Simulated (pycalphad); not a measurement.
Source of the numbers: pycalphad with the COST 507 light-alloy database (1999); pressure 1 atm. These are 1990s assessments: newer ones move some temperatures and phases. Diffusion is slow at the low end, where real alloys seldom reach equilibrium.

Question: How does the equilibrium phase assembly of Y-5.306Cu (wt.%) change on cooling from 1950 K to 510 K?

Answer: 
```json
[
 {"T (K)": "1695.5", "phases above": "liquid", "phases below": "hcp + liquid"},
 {"T (K)": "1070.0", "phases above": "hcp + liquid", "phases below": "CUY + hcp"}
]
```
Changes were sought between steps of 40 K, so a narrower field can be missed.

Database names, with the compositions (at.%) that they take in these runs: CUY: Y 50 Cu 50.
